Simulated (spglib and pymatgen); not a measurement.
## Cd$_{3}$AsI$_{3}$ in Pm

```cif
data_AsCd3I3
_chemical_formula_sum 'Cd3 As1 I3'
_space_group_name_H-M_alt 'Pm'
_space_group_IT_number 6
_space_group_name_Hall 'P -2y'
_cell_length_a 7.47563
_cell_length_b 4.55755
_cell_length_c 7.85654
_cell_angle_alpha 90.000
_cell_angle_beta 90.708
_cell_angle_gamma 90.000
loop_
_atom_site_label
_atom_site_type_symbol
_atom_site_symmetry_multiplicity
_atom_site_Wyckoff_symbol
_atom_site_fract_x
_atom_site_fract_y
_atom_site_fract_z
_atom_site_occupancy
Cd1 Cd 1 b 0.60413 0.50000 0.14434 1
Cd2 Cd 1 a 0.04433 0.00000 0.30376 1
Cd3 Cd 1 b 0.06966 0.50000 0.88006 1
As1 As 1 b 0.94596 0.50000 0.18266 1
I1 I 1 a 0.94019 0.00000 0.67309 1
I2 I 1 a 0.44575 0.00000 0.33202 1
I3 I 1 b 0.44197 0.50000 0.81739 1
```

### Question
What layers does a cut along (100) meet, and what is the surface unit cell?

### Answer
Surface mesh 4.558 Å × 7.857 Å, angle 90.0°, area 35.81 Å². The stacking repeats (up to a lateral shift) every 7.475 Å. Layers (atoms within 0.1 Å grouped), per mesh:

```csv
layer,height (Å),atoms,gap to next (Å)
1,0.01,I2,1.20
2,1.21,Cd,2.53
3,3.75,I As,0.76
4,4.50,Cd,0.19
5,4.69,Cd,2.80
```

Coordinates from mp-676464 of the Materials Project (computed, not measured). Analysis: spglib and pymatgen, 0.01 Å.
